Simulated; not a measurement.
Breaking a bond: SMILES O (H2O), singlet. The O1–H3 bond (O1 also carries H; H3 carries nothing else) is varied alone, starting from the PBE0/def2-TZVP optimised geometry.

Levels of theory: RKS-PBE = restricted PBE/cc-pVDZ run with an electronic-structure code; RKS-PBE0 = restricted PBE0/cc-pVDZ; NEVPT2 = SC NEVPT2 on CASSCF(8,6)/cc-pVDZ, frozen core; UKS-PBE0 = unrestricted PBE0/cc-pVDZ; UKS-PBE = unnamed code with unrestricted PBE/cc-pVDZ; UCCSD(T) = unnamed code with CCSD(T) on UHF/cc-pVDZ, frozen core; NEVPT4(SD) = FIC NEVPT4(SD) on CASSCF(8,6)/cc-pVDZ, frozen core; MRCISD+Q = unnamed code with FIC MRCISD+Q on CASSCF(8,6)/cc-pVDZ, frozen core; FCI = full CI/cc-pVDZ, frozen core run with an electronic-structure code.

Cost and accuracy over the 21 points of the scan, with FCI as yardstick. Costs are rough ratios of core time on shared cores, each with its mean field (Kohn-Sham runs search longer for lower solutions than correlated ones do); the miss is the largest error against full CI of the curve after the mean shift, in kcal/mol.

### Question
Which is the cheapest of these levels that stays within 3.8 kcal/mol of FCI?

### Answer
NEVPT2.

```
level       relative cost  largest error
----------  -------------  -------------
RKS-PBE                 1           36.4
RKS-PBE0                1           54.6
NEVPT2                  1            0.7
UKS-PBE0                3            5.8
UKS-PBE                 4            4.3
UCCSD(T)                4            3.3
NEVPT4(SD)              4            0.1
MRCISD+Q                4            0.2
```

Costs within a factor of two of each other count as equal.

The restricted form behind RKS-PBE, RKS-PBE0 keeps the bonding electrons paired and can't separate into open-shell fragments. The unrestricted determinant behind UKS-PBE0 is spin-contaminated at 1.71 to 3.40 Å (<S²> up to 1.0, against 0.00 for a pure singlet). The unrestricted determinant behind UKS-PBE is spin-contaminated at 1.93 to 3.40 Å (<S²> up to 1.0, against 0.00 for a pure singlet). The unrestricted determinant behind UCCSD(T) is spin-contaminated at 1.46 to 3.40 Å (<S²> up to 1.0, against 0.00 for a pure singlet).
